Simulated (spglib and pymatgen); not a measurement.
**Eu$_{2}$Si in Pnma**

Space group Pnma (No. 62); a = 7.6056 Å, b = 4.9643 Å, c = 9.3674 Å, α = 90.00°, β = 90.00°, γ = 90.00°

| atom | site | symmetry | x | y | z |
|---|---|---|---|---|---|
| Eu | 4c | .m. | 0.0218 | 0.2500 | 0.1819 |
| Eu | 4c | .m. | 0.1574 | 0.2500 | 0.5775 |
| Si | 4c | .m. | 0.2475 | 0.2500 | 0.8954 |

Question: Expand the sites to the full conventional cell.

Answer: 12 atoms, in fractional coordinates:

| atom | x | y | z |
|---|---|---|---|
| Eu | 0.0218 | 0.2500 | 0.1819 |
| Eu | 0.4782 | 0.7500 | 0.6819 |
| Eu | 0.5218 | 0.2500 | 0.3181 |
| Eu | 0.9782 | 0.7500 | 0.8181 |
| Eu | 0.1574 | 0.2500 | 0.5775 |
| Eu | 0.3426 | 0.7500 | 0.0775 |
| Eu | 0.6574 | 0.2500 | 0.9225 |
| Eu | 0.8426 | 0.7500 | 0.4225 |
| Si | 0.2475 | 0.2500 | 0.8954 |
| Si | 0.2525 | 0.7500 | 0.3954 |
| Si | 0.7475 | 0.2500 | 0.6046 |
| Si | 0.7525 | 0.7500 | 0.1046 |

Coordinates from mp-1102477 of the Materials Project (computed, not measured). (spglib and pymatgen; tolerance 0.01 Å.)
